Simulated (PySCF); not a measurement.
Gas-phase reaction: 2 HF + 2 Cl = F2 + 2 HCl

Method: PySCF energies (xtb for GFN2) plus ideal-gas RRHO corrections (1 bar). 'Table' is the NASA 1993 thermochemical table (part measured, part estimated). † marks an energy on the PBE0/def2-TZVP geometry and frequencies; other levels use their own. MP2 and CCSD(T) freeze the core. Open shells (unrestricted): Cl (multiplicity 2, electronic degeneracy 6); the rest are closed-shell singlets. GFN2 has no spin-polarisation term. Spin-orbit splitting is ignored; it lowers the true energy and changes the entropy of Cl. MP2 isn't extrapolated to the basis-set limit; its ΔH°(298 K) is 138.9 kJ in def2-SVP and 132.0 kJ in def2-TZVPP. CCSD(T) isn't extrapolated to the basis-set limit; its ΔH°(298 K) is 124.9 kJ in def2-SVP and 124.2 kJ in def2-TZVPP. The harmonic model lacks anharmonicity and excited electronic states, which grow with temperature; levels with a mode under 35 cm⁻¹ are left out.

log10 K (1 bar standard state):

```
T (K)  table  CCSD(T)/def2-SVP†  GFN2-xTB  MP2/def2-TZVPP†  PBE/def2-SVP  PBE/def2-TZVP†
-----  -----  -----------------  --------  ---------------  ------------  --------------
500    -17.7              -18.8      -0.3            -19.5          -7.8           -11.3
600    -15.7              -16.6      -1.2            -17.2          -7.4           -10.4
1000   -11.7              -12.4      -3.1            -12.8          -6.9            -8.7
2000    -8.8               -9.3      -4.5             -9.5          -6.5            -7.4
2500    -8.3               -8.7      -4.8             -8.8          -6.4            -7.2
```
Ten kJ in ΔG° is worth 1.04 decades in K at 500 K and 0.21 at 2500 K.
